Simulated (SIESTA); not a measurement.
Input and output of a self-consistent single point for HgPt (P1, 2 atoms in the cell) (SIESTA)

Method: GGA PBEsol, numerical atomic orbitals TZP, PseudoDojo PBEsol standard norm-conserving potentials (rewritten from UPF to PSML) (SIESTA).

This input was run:

```
# files in the folder: Hg.psml Pt.psml (PseudoDojo PBEsol standard)
SystemName  HgPt
SystemLabel hgpt

NumberOfAtoms                2
NumberOfSpecies              2
%block ChemicalSpeciesLabel
  1 80 Hg
  2 78 Pt
%endblock ChemicalSpeciesLabel
LatticeConstant              1.0 Ang
%block LatticeVectors
     2.971000000    0.000000000    0.000000000
     0.000000000    2.971000000    0.000000000
     0.000000000    0.000000000    3.825000000
%endblock LatticeVectors
AtomicCoordinatesFormat      ScaledCartesian
%block AtomicCoordinatesAndAtomicSpecies
     0.036653227    0.065602651   -0.059654700  1
     1.448846773    1.419897349    1.972154700  2
%endblock AtomicCoordinatesAndAtomicSpecies

XC.functional                GGA
XC.authors                   PBEsol
PAO.BasisSize                TZP
PAO.EnergyShift              0.01 Ry
MeshCutoff                   350 Ry
%block kgrid.MonkhorstPack
   11   0   0  0.0
    0  11   0  0.0
    0   0   8  0.0
%endblock kgrid.MonkhorstPack
OccupationFunction           FD
ElectronicTemperature        0.1 eV

MaxSCFIterations             150
SCF.Mixer.Method             Broyden
SCF.Mixer.Weight             0.1
SCF.Mixer.History            6
SCF.DM.Tolerance             1.0E-04
Diag.ParallelOverK           true
WriteForces                  true
```

The program printed (abridged):

```
reinit: Reading from file input.fdf

reinit: System Name: HgPt
reinit: System Label: hgpt

coor:   Atomic-coordinates input format  =     Cartesian coordinates
coor:                                          (in units of alat)

siesta: Atomic coordinates (Bohr) and species
siesta:      0.06926   0.12397  -0.11273  1        1
siesta:      2.73792   2.68322   3.72683  2        2

siesta: System type = bulk

initatomlists: Number of atoms, orbitals, and projectors:      2    50    57

siesta: ******************** Simulation parameters ****************************
redata: Spin configuration                          = none
redata: Time-Reversal Symmetry                      = T
redata: Number of Atomic Species                    =        2
redata: Mesh Cutoff                                 =   350.0000 Ry
redata: Net charge of the system                    =     0.0000 |e|
redata: Min. number of SCF Iter                     =        0
redata: Max. number of SCF Iter                     =      150
redata: SCF convergence failure will abort job
redata: SCF mix quantity                            = Hamiltonian
redata: Mix DM or H after convergence               =   F
redata: Recompute H after scf cycle                 =   F
redata: Mix DM in first SCF step                    =   T
redata: No kicks to SCF
redata: DM Mixing Weight for Kicks                  =     0.5000
redata: Require Harris convergence for SCF          =   F
redata: Harris energy tolerance for SCF             =     0.000100 eV
redata: Require DM convergence for SCF              =   T
redata: DM tolerance for SCF                        =     0.000100
redata: Require EDM convergence for SCF             =   F
redata: EDM tolerance for SCF                       =     0.001000 eV
redata: Require H convergence for SCF               =   T
redata: Hamiltonian tolerance for SCF               =     0.001000 eV
redata: Require (free) Energy convergence for SCF   =   F
redata: (free) Energy tolerance for SCF             =     0.000100 eV
redata: Using DFT-D3 dispersion                     =   F
redata: Using Saved Data (generic)                  =   F
redata: Method of Calculation                       = Diagonalization
redata: Electronic Temperature                      =  1160.4518 K
redata: Number of TDED substeps                     =        3
redata: Dynamics option                             = Single-point calculation
redata: Save all siesta data in one NC              =   F
redata: ***********************************************************************

%block SCF.Mixers
  Broyden
%endblock SCF.Mixers

%block SCF.Mixer.Broyden
  # Mixing method
  method broyden

  # Mixing options
  weight 0.1000
  weight.linear 0.1000
  weight.prime 0.1000
  history 6
%endblock SCF.Mixer.Broyden

DM_history_depth set to one: no extrapolation allowed by default for geometry relaxation
Size of DM history Fstack: 1
Total number of electrons:    38.000000
Total ionic charge:    38.000000

* ProcessorY, Blocksize:    1  51

* Orbital distribution balance (max,min):    50    50

k-point displ. along   3 input, could be:     0.00    0.50
 Kpoints in:          528 . Kpoints trimmed:          490

siesta: k-grid: Number of k-points = 490
siesta: k-points from Monkhorst-Pack grid
siesta: k-cutoff (effective) =    15.300 Ang
siesta: k-point supercell and displacements
siesta: k-grid:    11     0     0      0.000
siesta: k-grid:     0    11     0      0.000
siesta: k-grid:     0     0     8      0.000

diag: Algorithm                                     = D&C
diag: Parallel over k                               =   F
diag: Use parallel 2D distribution                  =   F
diag: Parallel block-size                           = 51
diag: Parallel distribution                         =     1 x     1
diag: Used triangular part                          = Lower
diag: Absolute tolerance                            =  0.100E-15
diag: Orthogonalization factor                      =  0.100E-05
diag: Memory factor                                 =  1.0000

superc: Internal auxiliary supercell:     5 x     5 x     5  =     125
superc: Number of atoms, orbitals, and projectors:    250   6250   7125

                        Single-point calculation

superc: Internal auxiliary supercell:     5 x     5 x     5  =     125
superc: Number of atoms, orbitals, and projectors:    250   6250   7125

outcell: Unit cell vectors (Ang):
        2.971000    0.000000    0.000000
        0.000000    2.971000    0.000000
        0.000000    0.000000    3.825000

outcell: Cell vector modules (Ang)   :    2.971000    2.971000    3.825000
outcell: Cell angles (23,13,12) (deg):     90.0000     90.0000     90.0000
outcell: Cell volume (Ang**3)        :     33.7627
new_DM -- step:     1
Initializing Density Matrix...

Attempting to read DM from file... Failed...
DM filled with atomic data:

InitMesh: MESH = 36 x 36 x 48 = 62208
InitMesh: Mesh cutoff (required, used) =   350.000   405.790 Ry

stepf: Fermi-Dirac step function

        iscf     Eharris(eV)        E_KS(eV)     FreeEng(eV)     dDmax    Ef(eV) dHmax(eV)
   scf:    1    -8029.386901    -8056.801095    -8056.828703  1.967904  1.837870 34.353388
   scf:    2    -8085.582753    -8073.008265    -8073.031082  0.409504  1.299691 21.334918
   scf:    3    -8085.099994    -8080.335539    -8080.356504  0.518256  0.688735  7.890042
   scf:    4    -8081.882936    -8081.715180    -8081.734053  0.435630 -0.139011  2.862393
   scf:    5    -8082.052618    -8081.919038    -8081.936775  0.079450 -0.217824  0.933503
   scf:    6    -8081.764521    -8081.893837    -8081.910751  0.088532 -0.271878  1.608015
   [... 4 lines left out ...]
   scf:   11    -8081.948682    -8081.948681    -8081.966256  0.000113 -0.298383  0.003416
   scf:   12    -8081.948683    -8081.948682    -8081.966256  0.000128 -0.298589  0.002512
   scf:   13    -8081.948684    -8081.948683    -8081.966256  0.000117 -0.298802  0.001752
   scf:   14    -8081.948683    -8081.948683    -8081.966257  0.000095 -0.298994  0.001048
   scf:   15    -8081.948683    -8081.948683    -8081.966257  0.000066 -0.299130  0.000558

SCF Convergence by DM+H criterion
max |DM_out - DM_in|         :     0.0000664788
max |H_out - H_in|      (eV) :     0.0005575374
SCF cycle converged after 15 iterations

Using DM_out to compute the final energy and forces

siesta: E_KS(eV) =            -8081.9487

siesta: E_KS - E_eggbox =     -8081.9487

siesta: Atomic forces (eV/Ang):
     1   -0.433775   -0.735448    1.356255
     2    0.440817    0.727076   -1.348190
   Tot    0.007041   -0.008371    0.008065
   Max    1.356255
   Res    0.922772    sqrt( Sum f_i^2 / 3N )
   Max    1.356255    constrained

Stress tensor Voigt[x,y,z,yz,xz,xy] (kbar):      -13.03       -5.75       -8.69       25.67       14.66       -9.20
(Free)E + p*V (eV/cell)    -8081.7733
Target enthalpy (eV/cell)    -8081.9663

siesta: Program's energy decomposition (eV):
siesta: Ebs     =     -1253.926030
siesta: Eions   =     10850.322965
siesta: Ena     =      1339.197675
siesta: Ekin    =      2314.468706
siesta: Enl     =       375.003618
siesta: Eso     =         0.000000
siesta: Edftu   =         0.000000
siesta: DEna    =       124.390161
siesta: DUscf   =         6.678876
siesta: DUext   =         0.000000
siesta: Ex      =     -1302.711146
siesta: Ec      =       -88.653608
siesta: Exc     =     -1391.364754
siesta: Eharris =     -8081.948683
siesta: Etot    =     -8081.948683
siesta: FreeEng =     -8081.966257

siesta: Atomic forces (eV/Ang):
siesta:      1   -0.433775   -0.735448    1.356255
siesta:      2    0.440817    0.727076   -1.348190
siesta: ----------------------------------------
siesta:    Tot    0.007041   -0.008371    0.008065

siesta: Stress tensor (static) (eV/Ang**3):
siesta:    -0.008131   -0.005743    0.009147
siesta:    -0.005743   -0.003589    0.016023
siesta:     0.009148    0.016024   -0.005423

siesta: Cell volume =         33.762667 Ang**3

siesta: Pressure (static):
siesta:                Solid            Molecule  Units
siesta:           0.00006224          0.00018477  Ry/Bohr**3
siesta:           0.00571431          0.01696507  eV/Ang**3
siesta:           9.15533057         27.18103311  kBar
```

The run converged in 15 iterations.

The starting cell comes from a database of published, mostly measured structures (it also holds non-ambient and calculated ones), without a prior relaxation at this level. Its atoms were displaced at random from the sites of space group no. 123. Spin polarisation is off. Values carry the incompleteness of an atom-centred basis. Forces in this geometry exceed 1 eV/Å.

Cost on one core of a shared machine: roughly 30 s.
